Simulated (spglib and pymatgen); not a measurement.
Space group Fm-3m (No. 225); a = b = c = 9.7532 Å, α = β = γ = 90.00°

```json
[
 {"atom": "Cs", "site": "8c", "symmetry": "-43m", "x": "0.2500", "y": "0.2500", "z": "0.2500"},
 {"atom": "Y", "site": "4a", "symmetry": "m-3m", "x": "0.0000", "y": "0.0000", "z": "0.0000"},
 {"atom": "In", "site": "4b", "symmetry": "m-3m", "x": "0.5000", "y": "0.5000", "z": "0.5000"},
 {"atom": "F", "site": "24e", "symmetry": "4m.m", "x": "0.0000", "y": "0.0000", "z": "0.2252"}
]
```

Task: How many optical modes are there at Γ, of which symmetry, and which show in IR and Raman spectra?

Result: Point group m-3m, 10 atoms in the primitive cell, 30 modes. Γ = A1g + Eg + T1g + 2T2g + 5T1u + T2u. Acoustic: T1u. IR active: 4T1u. Raman active: A1g + Eg + 2T2g. Silent: T1g + T2u. (Labels as in phonopy's character tables, standard setting.)

Structure: Materials Project mp-1113062, relaxed with DFT. Analysis: spglib and pymatgen, 0.01 Å.
